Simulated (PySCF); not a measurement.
Gas-phase reaction: B3O3H3 + 3 F2 + 2 BH2F ⇌ B(OH)3 + 4 BHF2

Method: PySCF energies plus ideal-gas RRHO corrections (1 bar). † marks an energy on the PBE0/def2-TZVP geometry and frequencies; other levels use their own. MP2 and CCSD(T) freeze the core. 6-31G* has spherical d functions here. All species are closed-shell singlets. B3LYP is the form with VWN-RPA correlation. BH2F: computed as isolated molecules; such fragments, hydroxides, amides, oligomers or adducts are transient or little studied in the gas. MP2 isn't extrapolated to the basis-set limit. CCSD(T) isn't extrapolated to the basis-set limit.

```json
[
 {"level": "B3LYP/6-31G*", "ΔH°(298 K), kJ": "___"},
 {"level": "B3LYP/def2-TZVP†", "ΔH°(298 K), kJ": "___"},
 {"level": "CCSD(T)/def2-SVP†", "ΔH°(298 K), kJ": "-2143"},
 {"level": "HF/6-31G*", "ΔH°(298 K), kJ": "___"},
 {"level": "MP2/def2-SVP†", "ΔH°(298 K), kJ": "-2245"},
 {"level": "MP2/def2-TZVPP†", "ΔH°(298 K), kJ": "-2255"},
 {"level": "PBE0/def2-SVP†", "ΔH°(298 K), kJ": "-2161"},
 {"level": "r2SCAN/def2-TZVP†", "ΔH°(298 K), kJ": "___"}
]
```

Problem. Fill in the missing entries.

Solution. 
- B3LYP/6-31G*, ΔH°(298 K), kJ: -2040
- B3LYP/def2-TZVP†, ΔH°(298 K), kJ: -2127
- HF/6-31G*, ΔH°(298 K), kJ: -2216
- r2SCAN/def2-TZVP†, ΔH°(298 K), kJ: -2142
